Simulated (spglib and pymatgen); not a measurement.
**La2Mn3CuGe4: a form to analyse**

La2Mn3CuGe4: tetragonal, a = 4.1459 Å, b = 4.1459 Å, c = 10.8083 Å, α = 90.00°, β = 90.00°, γ = 90.00°.

Question: Compute d for (-1 0 2) and (-1 0 3) and their interplanar angle.

Answer: d(-1 0 2) = 3.289 Å, d(-1 0 3) = 2.719 Å, angle between normals 11.5°; both lie in the zone [010].

Question: Give the spacings of the planes (0 -1 2) and (0 3 -1) and the angle between them.

Answer: d(0 -1 2) = 3.289 Å, d(0 3 -1) = 1.371 Å, angle between normals 149.8°; both lie in the zone [-1 0 0].

Question: Compute d for (-1 2 2) and (3 1 -2) and their interplanar angle.

Answer: d(-1 2 2) = 1.754 Å, d(3 1 -2) = 1.274 Å, angle between normals 101.9°; both lie in the zone [-6 4 -7].

Structure: Materials Project mp-1223801, relaxed with DFT. Analysis: spglib and pymatgen, 0.01 Å.
